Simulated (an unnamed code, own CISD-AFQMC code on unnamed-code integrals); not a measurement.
CHGeN, SMILES `N#[C][GeH]` (lower singlet) (charge 0, multiplicity 1). This singlet lies 1.44 eV below the relaxed triplet at the level B3LYP/cc-pVTZ // PBE0-D3(BJ)/def2-TZVP (unnamed code).

Cartesian coordinates (Å):
SMILES: [C](#N)[GeH]
```xyz
4

N      1.8561    -0.0475     0.4555
C      0.7814     0.0939     0.0525
Ge    -0.9583     0.4723    -0.7835
H     -1.6792    -0.5187     0.2286
```
Charge 0, multiplicity 1.

Frozen-core correlation energies in cc-pVDZ at a geometry from PBE0-D3(BJ)/def2-TZVP, on an HF energy of -2168.19924 Ha (<S^2> = 0.00, restricted and unstable towards unrestricted orbitals). Wave-function levels are from the unnamed code, the walk from an own CISD-AFQMC code on the unnamed code integrals (time step 0.005/Ha, trial state from CCSD amplitudes, largest double 0.08).

```csv
level,correlation energy (mHa)
MP2,-367.4
CCSD,-389.7
CCSD(T),-406.3
CCSDT(Q),-408.6
```

**Question.** What correlation energy does phaseless AFQMC give, and where does it lie among these levels?

**Answer.** -407.4 ± 0.4 mHa (one standard error). AFQMC minus each level: MP2 -40.0 mHa, CCSD -17.7 mHa, CCSD(T) -1.0 mHa, CCSDT(Q) +1.2 mHa.
